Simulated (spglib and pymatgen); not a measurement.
# Ho₃Er₃MnBi₂ structure problem

```
CELL_PARAMETERS angstrom
      8.25246     0.00000     0.00000
     -4.12623     7.14684     0.00000
      0.00000     0.00000     4.24937
ATOMIC_POSITIONS crystal
  Ho 0.00000 0.76706 0.00000
  Ho 0.76706 0.00000 0.00000
  Ho 0.23294 0.23294 0.00000
  Er 0.00000 0.39250 0.50000
  Er 0.39250 0.00000 0.50000
  Er 0.60750 0.60750 0.50000
  Mn 0.00000 0.00000 0.50000
  Bi 0.33333 0.66667 0.00000
  Bi 0.66667 0.33333 0.00000
```

Task: Give it as an XYZ file.

Result: 
```xyz
9
Lattice="8.2525 0.0000 0.0000 -4.1262 7.1468 0.0000 0.0000 0.0000 4.2494" Properties=species:S:1:pos:R:3 pbc="T T T"
Ho    -3.1651     5.4821     0.0000
Ho     6.3301     0.0000     0.0000
Ho     0.9612     1.6648     0.0000
Er    -1.6195     2.8051     2.1247
Er     3.2391     0.0000     2.1247
Er     2.5067     4.3417     2.1247
Mn     0.0000     0.0000     2.1247
Bi     0.0000     4.7646     0.0000
Bi     4.1262     2.3823     0.0000
```

Structure: Materials Project mp-1224001, relaxed with DFT. Worked out with spglib and pymatgen to 0.01 Å.
